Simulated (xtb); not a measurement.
Input file for xtb: GFN-FF on PH3 (SMILES P).

```
$ xtb mol.xyz --gfnff --sp --chrg 0 --uhf 0
4

P      0.16397396     0.56537248    -0.26263682
H      1.43979831     0.92575185    -0.75946800
H      0.14944184    -0.69933217    -0.89887504
H     -0.54722378     1.21843160    -1.29842218
```

### Question
What total energy does the run end on?

### Answer
-0.2991 hartree.
